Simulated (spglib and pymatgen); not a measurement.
Space group P-62m (No. 189); a = 7.654 Å, b = 7.654 Å, c = 3.736 Å, α = 90.00°, β = 90.00°, γ = 120.00°

```csv
atom,site,symmetry,x,y,z
Tm,3g,m2m,0.4060,0.4060,0.5000
In,3f,m2m,0.0000,0.2626,0.0000
Pd,1b,-62m,0.0000,0.0000,0.5000
Pd,2c,-6..,0.3333,0.6667,0.0000
```

Question: Expand the sites to the full conventional cell.

Answer: 9 atoms, in fractional coordinates:

```
atom       x       y       z
----  ------  ------  ------
Tm    0.0000  0.5940  0.5000
Tm    0.4060  0.4060  0.5000
Tm    0.5940  0.0000  0.5000
In    0.0000  0.2626  0.0000
In    0.2626  0.0000  0.0000
In    0.7374  0.7374  0.0000
Pd    0.0000  0.0000  0.5000
Pd    0.3333  0.6667  0.0000
Pd    0.6667  0.3333  0.0000
```

Coordinates from mp-1078235 of the Materials Project (computed, not measured). (spglib and pymatgen; tolerance 0.01 Å.)
